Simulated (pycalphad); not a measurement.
**Phase fractions of Al-15.04Cu-5.042Mg (wt.%)**

All values are pycalphad results on the COST 507 light-alloy database (1999) (1 atm), not direct measurements. The data set is of 1999 and partly superseded. Amounts are mole fractions of atoms. Diffusion is slow at the low end, where real alloys seldom reach equilibrium.

| T (°C) | LIQUID | FCC_A1 | SPHASE | ALCU_THETA |
|---|---|---|---|---|
| 627 | 1.000 | - | - | - |
| 587 | 0.928 | 0.072 | - | - |
| 547 | 0.553 | 0.447 | - | - |
| 507 | 0.365 | 0.635 | - | - |
| 467 | - | 0.788 | 0.166 | 0.046 |
| 427 | - | 0.768 | 0.187 | 0.045 |
| 387 | - | 0.755 | 0.203 | 0.042 |
| 347 | - | 0.747 | 0.215 | 0.039 |
| 307 | - | 0.741 | 0.224 | 0.036 |
| 267 | - | 0.737 | 0.230 | 0.033 |
| 227 | - | 0.734 | 0.235 | 0.030 |
| 187 | - | 0.733 | 0.239 | 0.029 |
| 147 | - | 0.732 | 0.241 | 0.027 |
| 107 | - | 0.731 | 0.242 | 0.027 |

Database names, with the compositions (at.%) that they take in these runs: SPHASE: Al 50 Cu 25 Mg 25; ALCU_THETA: Al 67 Cu 32. FCC_A1 is fcc.
